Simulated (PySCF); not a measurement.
**Computed properties of Ge(H)2(Me)(OH) (CH6GeO), SMILES [GeH2]([CH3])[OH]**

Ge(H)2(Me)(OH) (CH6GeO), SMILES [GeH2]([OH])[CH3]. Geometry optimised at B3LYP-D3(BJ)/def2-SVP. One conformer was computed; it need not be the lowest. All values are computed for the isolated molecule unless a solvent is named; none is compared with measurement here.

**Structure.** All 21 harmonic modes at B3LYP-D3(BJ)/def2-SVP (PySCF) are real, so it is a minimum. With heavy atoms numbered as in [GeH2:1]([CH3:2])[OH:3], the shortest bond between them is Ge1–O3 at 1.796 Å and the longest Ge1–C2 at 1.961 Å.

**Vibrations.** The strongest infrared lines (harmonic, unscaled, degenerate partners summed) lie at 2090 cm⁻¹ (164 km/mol, H 99 %), 2151 cm⁻¹ (124 km/mol, H 99 %), 687 cm⁻¹ (115 km/mol, O 70 %, Ge 19 %, H 10 %). The softest mode is at 123 cm⁻¹ and the zero-point energy is 40.9 kcal/mol.

**Electronic structure.** PBE0/def2-TZVPD (PySCF) places the frontier levels at -8.16 and -0.05 eV, a gap of 8.11 eV, and gives a dipole moment of 1.91 D and a mean polarisability of 50.0 bohr³.

**Excitations.** TDA-CAM-B3LYP/def2-SVPD (PySCF) has S1 at 6.88 eV (180 nm, f = 0.018, weak); the most intense of the 10 singlets computed lies at 8.41 eV (f = 0.20). T1 (TDA) is at 6.47 eV, 0.41 eV under S1. No vertical singlet excitation falls in the visible range (under 3.1 eV).

**NMR.** GIAO shifts at B3LYP/pcSseg-1 (PySCF) (non-relativistic, atoms alike by connectivity averaged): ¹³C at 4.7 ppm against TMS; ¹H from 0.1 to 5.4 ppm against TMS.
